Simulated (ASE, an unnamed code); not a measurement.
## Relaxing KS2O3 Cc (96 atoms)

How does KS2O3 Cc (96 atoms) relax, and what do bonds, charges and levels look like afterwards?

Program: the unnamed code. Level of theory: Kohn-Sham DFT, PBE, PAW (set soft_2), plane waves. Results are calculated unless marked as measured.

## Step 1: Starting point

The cell holds 96 atoms: 16 K, 32 S and 48 O. Cell: a = 22.093 Å, b = 8.000 Å, c = 10.109 Å, α = 90.0°, β = 102.2°, γ = 90.0°. It derives from KS2O3 (Cc), repeated 1×1×1. KS2O3, space group Cc, structure from the Crystallography Open Database, 1 x 1 x 1 conventional cells; every coordinate displaced by a Gaussian of 0.06 Å.

## Step 2: Single point at the start

The forces at the start show how far the geometry lies from a minimum of this functional.

input.yaml

```yaml
crystal:
  lattice:
    - [22.093, 0.0, 0.0]
    - [0.0, 8.0, 0.0]
    - [-2.1449, 0.0, 9.87883]
  atoms:
    - { symbol: K, position: [0.22108, 0.55777, 0.45237] }
    - { symbol: K, position: [0.2171, 0.42582, 0.9392] }
    - { symbol: K, position: [0.72188, 0.05863, 0.43318] }
    - { symbol: K, position: [0.72185, 0.91052, 0.93443] }
    - { symbol: K, position: [0.06165, 0.90242, 0.38905] }
    - { symbol: K, position: [0.06619, 0.0954, 0.89472] }
    - { symbol: K, position: [0.56511, 0.41359, 0.38118] }
    - { symbol: K, position: [0.56279, 0.58205, 0.87473] }
    - { symbol: K, position: [0.01408, 0.37558, 0.26403] }
    - { symbol: K, position: [0.01394, 0.61536, 0.77148] }
    - { symbol: K, position: [0.51567, 0.88479, 0.26424] }
    - { symbol: K, position: [0.51326, 0.12186, 0.75971] }
    - { symbol: K, position: [0.42246, 0.34853, 0.04818] }
    - { symbol: K, position: [0.42918, 0.65449, 0.55045] }
    - { symbol: K, position: [0.92605, 0.83067, 0.04683] }
    - { symbol: K, position: [0.92968, 0.16013, 0.55892] }
    - { symbol: S, position: [0.15761, 0.17289, 0.2097] }
    - { symbol: S, position: [0.16581, 0.81737, 0.70546] }
    - { symbol: S, position: [0.66555, 0.67519, 0.20085] }
    - { symbol: S, position: [0.6648, 0.31189, 0.70294] }
    - { symbol: S, position: [0.33489, 0.13185, 0.61387] }
    - { symbol: S, position: [0.34458, 0.87457, 0.10609] }
    - { symbol: S, position: [0.83721, 0.65368, 0.59952] }
    - { symbol: S, position: [0.83816, 0.35797, 0.10394] }
    - { symbol: S, position: [0.34631, 0.20361, 0.41683] }
    - { symbol: S, position: [0.34664, 0.78592, 0.90938] }
    - { symbol: S, position: [0.8471, 0.71227, 0.42183] }
    - { symbol: S, position: [0.85005, 0.28806, 0.92619] }
    - { symbol: S, position: [0.36093, 0.36502, 0.72594] }
    - { symbol: S, position: [0.35157, 0.64516, 0.21749] }
    - { symbol: S, position: [0.85517, 0.87344, 0.71043] }
    - { symbol: S, position: [0.85541, 0.14555, 0.2229] }
    - { symbol: S, position: [0.20593, 0.95174, 0.26335] }
    - { symbol: S, position: [0.21146, 0.03998, 0.77138] }
    - { symbol: S, position: [0.70573, 0.46013, 0.25383] }
    - { symbol: S, position: [0.70441, 0.55179, 0.76308] }
    - { symbol: S, position: [0.19078, 0.81688, 0.08991] }
    - { symbol: S, position: [0.18296, 0.18829, 0.58805] }
    - { symbol: S, position: [0.68213, 0.31208, 0.09311] }
    - { symbol: S, position: [0.67946, 0.67569, 0.58602] }
    - { symbol: S, position: [0.44522, 0.17322, 0.43115] }
    - { symbol: S, position: [0.44154, 0.82438, 0.92677] }
    - { symbol: S, position: [0.9422, 0.67664, 0.43257] }
    - { symbol: S, position: [0.94416, 0.34043, 0.9275] }
    - { symbol: S, position: [0.10243, 0.69907, 0.10246] }
    - { symbol: S, position: [0.10029, 0.3141, 0.60149] }
    - { symbol: S, position: [0.60156, 0.19641, 0.10202] }
    - { symbol: S, position: [0.59505, 0.81447, 0.59954] }
    - { symbol: O, position: [0.10303, 0.65892, 0.23685] }
    - { symbol: O, position: [0.10341, 0.35535, 0.74032] }
    - { symbol: O, position: [0.60212, 0.15431, 0.2444] }
    - { symbol: O, position: [0.602, 0.86475, 0.74276] }
    - { symbol: O, position: [0.20343, 0.29071, 0.29706] }
    - { symbol: O, position: [0.20471, 0.6996, 0.78734] }
    - { symbol: O, position: [0.70303, 0.78739, 0.28369] }
    - { symbol: O, position: [0.70581, 0.21811, 0.79451] }
    - { symbol: O, position: [0.47639, 0.29832, 0.52663] }
    - { symbol: O, position: [0.47353, 0.71406, 0.01551] }
    - { symbol: O, position: [0.97491, 0.80466, 0.53019] }
    - { symbol: O, position: [0.9761, 0.20582, 0.01614] }
    - { symbol: O, position: [0.10734, 0.55182, 0.01337] }
    - { symbol: O, position: [0.10024, 0.44741, 0.51021] }
    - { symbol: O, position: [0.60282, 0.05941, 0.01421] }
    - { symbol: O, position: [0.59925, 0.93835, 0.50448] }
    - { symbol: O, position: [0.10212, 0.16674, 0.231] }
    - { symbol: O, position: [0.10403, 0.82781, 0.73412] }
    - { symbol: O, position: [0.60314, 0.65967, 0.23785] }
    - { symbol: O, position: [0.6011, 0.32454, 0.72305] }
    - { symbol: O, position: [0.05047, 0.81811, 0.05091] }
    - { symbol: O, position: [0.05408, 0.17934, 0.55189] }
    - { symbol: O, position: [0.54807, 0.32314, 0.05067] }
    - { symbol: O, position: [0.55391, 0.68526, 0.54251] }
    - { symbol: O, position: [0.1607, 0.19596, 0.06717] }
    - { symbol: O, position: [0.15978, 0.79158, 0.55544] }
    - { symbol: O, position: [0.66352, 0.70318, 0.0703] }
    - { symbol: O, position: [0.66453, 0.30105, 0.57156] }
    - { symbol: O, position: [0.42598, 0.39707, 0.76519] }
    - { symbol: O, position: [0.42405, 0.61449, 0.27923] }
    [... 12 atom lines left out ...]
    - { symbol: O, position: [0.82601, 0.00323, 0.6342] }
    - { symbol: O, position: [0.82428, 0.00631, 0.13199] }
    - { symbol: O, position: [0.32172, 0.33187, 0.82855] }
    - { symbol: O, position: [0.32179, 0.66958, 0.33694] }
    - { symbol: O, position: [0.82527, 0.8229, 0.82492] }
    - { symbol: O, position: [0.82735, 0.18207, 0.33165] }
kpoints:
  mp_grid: { grid: [1, 2, 2] }
hamiltonian:
  xc: pbe
scf:
  occupations: { method: fermi_dirac, width: 0.025 }
output:
  forces: true
  stress: true
  populations: true
  dos:
    method: { smearing: { sigma: 0.1 } }
    de: 0.1
    projected: { site_lists: { K: [K], O: [O], S: [S] } }
  eigenvalues: true
```

Started as:

```console
$ dft run input.yaml --threads 8 --pin off --max-ram 15872MiB --backend cpu --events-out ev --progress --plain --runs-dir out
```

Numbers of over 12 decimals in the logs are rounded to 6 here.

The log of the run:

```text
Engine: dft, aarch64-unknown-linux-gnu
Pseudopotentials: kind: paw
Pseudopotential: K, paw, valence charge 9, recommended cutoff 420 eV (normal), K.paw
Pseudopotential: S, paw, valence charge 6, recommended cutoff 420 eV (normal), S.paw
Pseudopotential: O, paw, valence charge 6, recommended cutoff 420 eV (normal), O.paw
Functional definition: PBE
  parameter kappa = 0.804
  parameter beta = 0.066725
  exchange = pbe_x(kappa = kappa, mu = beta*pi^2/3)
  correlation = pbe_c(beta = beta)
Crystal: 96 atoms, lattice volume = 1746.024 Å³
Basis set: ecut = 420 eV, 34169 PW (Γ), exchange–correlation on 300×108×144 points (8 copies of the dense FFT grid, shifted against one another)
Bands: 408, of which v1, the nominal top of the filled ones, is band 312 counted from 1 (311 counted from 0)
Symmetry: 1 space group operations
Space group: P1 (ITA 1), of the structure as read, at distance tolerance 1.2e-4 Å
k-points: 4
Non-local potential: K, projectors of the file, l = 0: 3, l = 1: 2, l = 2: 2
Non-local potential: S, projectors of the file, l = 0: 2, l = 1: 2, l = 2: 2
Non-local potential: O, projectors of the file, l = 0: 2, l = 1: 2, l = 2: 1
PAW form: soft (Blöchl's): semilocal exchange-correlation on the pseudo side does not see the compensation charge
PAW one-centre angular grid: K, 110 points (default); XC on 64 Gauss nodes
PAW one-centre angular grid: S, 110 points (default); XC on 64 Gauss nodes
PAW one-centre angular grid: O, 110 points (default); XC on 64 Gauss nodes
Initial density: superposition of atomic densities (neutral atoms: chi_scale 0, normalization atom), corrected by the library's trained network
Initial wavefunctions: pseudopotential atomic-orbital guess
Functional: x = pbe(κ = 0.804, μ = 0.219515), c = pbe(β = 0.066725)
SCF iter   1: F=—  HF=-80707.077134 eV  |F-HF|=—  |Δ(HF+E_count)|=         —  Δρ=4.33e-3  dr2=3.56e-1  ethr=1.77e-3  ⟨swp⟩=6.8  Hψ=7520  notcnv=0  defer=260
preconditioner: auto → Resta (q_TF=auto, 2.298 Å⁻¹)  ε∞=3.2  [insulator: Δε(μ)=2.761 eV  Ē_g=14.202 eV  σ=0.025 eV  W_gap=1.00  n_scr=348 (ndim 8)  ℏωp=21.1 eV  f_vac=0.137  D(μ)=0.00/eV (n_scr^D=0)  ε∞_Penn≈3.2]
SCF iter   2: F=—  HF=-80706.880564 eV  |F-HF|=—  |Δ(HF+E_count)|=   1.97e-1  Δρ=2.12e-3  dr2=7.69e-2  ethr=5.71e-5  ⟨swp⟩=2.0  Hψ=2546  notcnv=0  defer=354
SCF iter   3: F=—  HF=-80706.915455 eV  |F-HF|=—  |Δ(HF+E_count)|=   3.49e-2  Δρ=1.03e-3  dr2=2.43e-2  ethr=1.23e-5  ⟨swp⟩=2.0  Hψ=2472  notcnv=0  defer=354
SCF iter   4: F=—  HF=-80706.912180 eV  |F-HF|=—  |Δ(HF+E_count)|=   3.27e-3  Δρ=3.13e-4  dr2=3.05e-3  ethr=3.89e-6  ⟨swp⟩=2.0  Hψ=2346  notcnv=0  defer=354
SCF iter   5: F=—  HF=-80706.911635 eV  |F-HF|=—  |Δ(HF+E_count)|=   5.45e-4  Δρ=1.98e-4  dr2=7.75e-4  ethr=4.89e-7  ⟨swp⟩=2.2  Hψ=3013  notcnv=0  defer=352
SCF iter   6: F=—  HF=-80706.911563 eV  |F-HF|=—  |Δ(HF+E_count)|=   7.20e-5  Δρ=9.42e-5  dr2=1.54e-4  ethr=1.24e-7  ⟨swp⟩=2.0  Hψ=2444  notcnv=0  defer=352
SCF iter   7: F=—  HF=-80706.911562 eV  |F-HF|=—  |Δ(HF+E_count)|=   1.28e-6  Δρ=3.05e-5  dr2=1.58e-5  ethr=2.46e-8  ⟨swp⟩=2.0  Hψ=2404  notcnv=0  defer=352
SCF iter   8: F=—  HF=-80706.912055 eV  |F-HF|=—  |Δ(HF+E_count)|=   4.92e-4  Δρ=1.47e-5  dr2=3.43e-6  ethr=2.53e-9  ⟨swp⟩=2.0  Hψ=2492  notcnv=0  defer=352
SCF iter   9: F=—  HF=-80706.912055 eV  |F-HF|=—  |Δ(HF+E_count)|=   9.22e-7  Δρ=4.70e-6  dr2=3.89e-7  ethr=5.49e-10  ⟨swp⟩=2.0  Hψ=2444  notcnv=0  defer=352
SCF iter  10: F=-80706.912056 eV  HF=-80706.912056 eV  |F-HF|=8.38e-9  |Δ(HF+E_count)|=   2.83e-7  Δρ=2.16e-6  dr2=7.97e-8  ethr=1.60e-11  ⟨swp⟩=15.2  Hψ=9713  notcnv=0
SCF 1 converged in 10 iterations: F = -80706.912056 eV  dr2 = 7.97e-8
  greatest PAW one-centre occupation: 0.987 electrons in one spin orbital (limit 2), on the K atom at site 5 (counted from 0), in its partial waves of l = 0
SCF converged after 10 iterations
Free energy (F): -80706.912056 eV
Harris-Foulkes:  -80706.912056 eV  (|F-HF|=8.38e-9)
Internal energy: -80706.912056 eV  (E = F + TS)
E sigma→0 (E₀):  -80706.912056 eV
Fermi energy:    4.446880 eV
--- Per-component energies (eV) ---
  E_band       = -4037.476636
  E_kinetic    = 16188.150883
  E_local      = -42612.498130  (includes V_loc(G=0)·N_el)
  E_nonlocal   = 3404.616399
  E_hartree    = 15685.392115
  E_xc         = -8852.121861
  E_vxc        = -10010.203508  (∫ρ·V_xc dr)
  E_paw        = -39339.362755  (= ΣΔE_a)
  E_vpaw       = -2378.450277  (= ΣTr[D̂ρ^β])
  E_aug_tail   = 0.118245  (compensation charges beyond the density's cutoff)
  E_ewald      = -25181.206952
  E_smearing   = -0.000000  (= −TS)
  E_closure    = 0.000000  (closes the sum)
  Σ components = -80706.912056   (vs F -80706.912056, Δ=0.00e0)
--- Forces (eV/Å), atoms counted from 1 ---
  atom   1  K      0.19955933     0.02190091    -0.10074942
  atom   2  K      0.10428638    -0.03652592     0.12474374
  atom   3  K     -0.12781044     0.07506622    -0.03097395
  atom   4  K      0.22423091     0.24350551    -0.07485908
  atom   5  K      0.07922363     0.14236243     0.02139189
  atom   6  K     -0.03310087    -0.24006396    -0.32912124
  atom   7  K     -0.05515695     0.06947329    -0.00588330
  atom   8  K      0.10212679    -0.11491676     0.14909495
  atom   9  K     -0.20093006     0.12804565     0.04526099
  atom  10  K      0.14445404     0.19302765    -0.10041921
  atom  11  K     -0.11788420    -0.05164720    -0.17600240
  atom  12  K     -0.11820543    -0.13274058     0.24850468
  atom  13  K      0.16129786    -0.11568598     0.19528727
  atom  14  K     -0.19848128     0.00967013    -0.30728136
[...]
atom  95  O     -1.31194074    -0.12392822    -0.99261489
  atom  96  O     -2.95796573     1.27550369     3.46114164
  max |Σ_I F_I| component: 1.30e-4 eV/Å
--- Stress (GPa, compression-positive) ---
        6.084258      -0.202013      -0.616472
       -0.202013       5.125782      -1.698440
       -0.616473      -1.698440       8.879474
  P = ⅓ Tr σ = 6.6965 GPa (66.965 kbar)
--- Band table (eV) ---
  k-point 0: bands = ["-25.4213", "-25.3927", "-25.3874", "-25.3509", [... 392 levels ...], "11.3212", "11.3266", "11.3666", "11.3810", "11.4014", "11.4231", "11.4810", "11.4946", "11.5075", "11.5502", "11.5918", "11.6087"]
[...]
--- Löwdin populations: 96 sites ---
  site symbol       q [e]
     0      K      8.2132
     1      K      8.2106
     2      K      8.2088
[...]
95      O      6.7858
  spilling = 0.016727 (of n_electrons = 624.000000)
```

Run time: 66 s. Hardware: 8 threads of Arm Neoverse V2, shared host; peak memory 11 GiB; 8.5 min of CPU time.

Read from the output:

* free energy: -80706.9121 eV
* free energy per atom: -840.6970 eV/atom
* SCF cycles: 10
* pressure: 6.697 GPa
* r.m.s. force component: 2.799 eV/Å
* longest force: 18.88 eV/Å
* Fermi energy: 4.447 eV
* gap (highest filled to lowest empty level): 2.426 eV
* spilling of the projection: 0.01673

The r.m.s. force component of 2.8 eV/Å and the pressure of 6.7 GPa set the starting point.

Length of the force by element:

| element | coordination | atoms | mean length of the force (eV/Å) | spread | least | most |
| --- | --- | --- | --- | --- | --- | --- |
| K | all | 16 | 0.255 | 0.0877 | 0.0889 | 0.409 |
| O | all | 48 | 3.55 | 3.31 | 0.363 | 17.0 |
| S | all | 32 | 4.43 | 3.93 | 0.436 | 18.9 |

## Step 3: Relaxation

The atoms are relaxed in the fixed cell, aiming at the force tolerance of the input.

input.yaml, the sections that differ from step 2:

```yaml
output:
  forces: true
relax:
  f_tol: 0.05
  max_steps: 65
# crystal, kpoints, hamiltonian, scf: as in step 2
```

The log of the run:

```text
[...]
Crystal: 96 atoms, lattice volume = 1746.024 Å³
Basis set: ecut = 420 eV, 34169 PW (Γ), exchange–correlation on 300×108×144 points (8 copies of the dense FFT grid, shifted against one another)
Bands: 408, of which v1, the nominal top of the filled ones, is band 312 counted from 1 (311 counted from 0)
Symmetry: 1 space group operations
[...]
k-points: 4
[...]
SCF iter   1: F=—  HF=-80707.077134 eV  |F-HF|=—  |Δ(HF+E_count)|=         —  Δρ=4.33e-3  dr2=3.56e-1  ethr=1.77e-3  ⟨swp⟩=6.8  Hψ=7520  notcnv=0  defer=260
[...]
SCF iter   7: F=-80706.912049 eV  HF=-80706.912051 eV  |F-HF|=2.18e-6  |Δ(HF+E_count)|=   4.75e-6  Δρ=3.05e-5  dr2=1.59e-5  ethr=1.00e-8  ⟨swp⟩=3.0  Hψ=5305  notcnv=0
SCF 1 converged in 7 iterations: F = -80706.912049 eV  dr2 = 1.59e-5
[...]
relax step   1: F+E_penalty+E_count = -80706.91204873 eV  Δ(F+E_penalty+E_count) = +0.000e0 eV  max|allowed force component| = 1.846e1 eV/Å  Δτ_max = 0.0000 Å  (7 SCF iters, dr2 threshold 6.25e-5 eV, accepted)
[...]
relax step   2: F+E_penalty+E_count = -80714.45098713 eV  Δ(F+E_penalty+E_count) = -7.539e0 eV  max|allowed force component| = 7.758e0 eV/Å  Δτ_max = 0.1984 Å  (8 SCF iters, dr2 threshold 1.00e-4 eV, accepted)
[...]
relax step   3: F+E_penalty+E_count = -80717.18584140 eV  Δ(F+E_penalty+E_count) = -2.735e0 eV  max|allowed force component| = 1.630e0 eV/Å  Δτ_max = 0.1703 Å  (7 SCF iters, dr2 threshold 1.00e-4 eV, accepted)
relax step   4: F+E_penalty+E_count = -80717.68286446 eV  Δ(F+E_penalty+E_count) = -4.970e-1 eV  max|allowed force component| = 4.443e-1 eV/Å  Δτ_max = 0.2000 Å  (7 SCF iters, dr2 threshold 1.00e-4 eV, accepted)
relax step   5: F+E_penalty+E_count = -80717.70441643 eV  Δ(F+E_penalty+E_count) = -2.155e-2 eV  max|allowed force component| = 1.716e-1 eV/Å  Δτ_max = 0.2000 Å  (7 SCF iters, dr2 threshold 1.23e-5 eV, accepted)
relax step   6: F+E_penalty+E_count = -80717.75414190 eV  Δ(F+E_penalty+E_count) = -4.973e-2 eV  max|allowed force component| = 9.111e-2 eV/Å  Δτ_max = 0.1162 Å  (10 SCF iters, accepted)
[...]
relax step   7: F+E_penalty+E_count = -80717.77178613 eV  Δ(F+E_penalty+E_count) = -1.764e-2 eV  max|allowed force component| = 2.766e-2 eV/Å  Δτ_max = 0.0848 Å  (9 SCF iters, accepted)
SCF converged after 9 iterations
Free energy (F): -80717.771786 eV
[...]
Internal energy: -80717.771786 eV  (E = F + TS)
E sigma→0 (E₀):  -80717.771786 eV
Fermi energy:    4.557925 eV
[...]
--- Forces (eV/Å), atoms counted from 1 ---
  atom   1  K     -0.00385000    -0.00110603     0.00018361
  atom   2  K     -0.00137923    -0.00134993    -0.00266527
  atom   3  K     -0.00181332    -0.00321623    -0.00105582
  atom   4  K     -0.00290746    -0.00073926    -0.00676809
  atom   5  K     -0.00149682    -0.00364650    -0.00182299
  atom   6  K      0.00662968     0.00830536    -0.00279768
  atom   7  K     -0.00544803    -0.00130856    -0.00022436
  atom   8  K      0.00055921     0.01375763    -0.00327753
  atom   9  K      0.00476060     0.00374249    -0.00152109
  atom  10  K      0.00708458     0.00106992    -0.00431174
  atom  11  K     -0.00378502     0.00845027     0.00559203
  atom  12  K     -0.00037694    -0.00239647    -0.00014227
  atom  13  K     -0.00394737     0.00738502    -0.00181585
  atom  14  K      0.00100181    -0.00554537    -0.00062510
[...]
atom  95  O     -0.00078656    -0.00402438    -0.00350023
  atom  96  O      0.00300447     0.00529867     0.00329889
  max |Σ_I F_I| component: 4.86e-5 eV/Å
--- Relaxed structure (7 steps of the walk, 7 accepted, 0 SCFs on fresh bases) ---
  F+E_penalty+E_count = -80717.77178613 eV   max|allowed force component| = 2.766e-2 eV/Å
  atoms:
    - { symbol: K, position: [0.219071, 0.571841, 0.441253] }
    - { symbol: K, position: [0.218760, 0.427803, 0.942676] }
    - { symbol: K, position: [0.718967, 0.069418, 0.438901] }
    - { symbol: K, position: [0.718450, 0.925751, 0.944062] }
[...]
- { symbol: O, position: [0.822159, 0.176369, 0.335024] }
```

The job ended after 3.5 min (8 threads; peak memory 12 GiB; 27 min of CPU time).

Relaxation path:

```
step  energy less that of the first step (eV)  largest force component (eV/Å)
   1                                   0.0000                         18.4601
   2                                  -7.5389                          7.7578
   3                                 -10.2738                          1.6298
   4                                 -10.7708                          0.4443
   5                                 -10.7924                          0.1716
   6                                 -10.8421                          0.0911
   7                                 -10.8597                          0.0277
```

The atoms that moved most (Å):

| atom | dx | dy | dz | length |
| --- | --- | --- | --- | --- |
| S40 | 0.170 | 0.115 | 0.088 | 0.223 |
| O79 | 0.080 | 0.021 | -0.170 | 0.189 |
| S22 | -0.159 | -0.090 | -0.036 | 0.186 |
| K4 | -0.096 | 0.122 | 0.095 | 0.182 |
| S17 | 0.162 | 0.073 | -0.012 | 0.178 |
| S35 | 0.072 | -0.115 | 0.114 | 0.177 |
| O82 | 0.129 | 0.107 | -0.042 | 0.173 |
| O68 | 0.026 | 0.052 | 0.162 | 0.173 |

The relaxation changed the energy by -113 meV/atom, and atoms moved by 0.11 Å r.m.s., 0.22 Å at most.

(Continued in part 2 of 2.)

[Logs are printed without paths, hosts, clocks, repeated set-up lines and the standing remarks that a program may print on its own settings, such as how far it seeks lower states.]

[Hosts, paths, dates, database ids (printed as entryN), source tags and the programs' standing remarks are cut or masked in the printed files.]
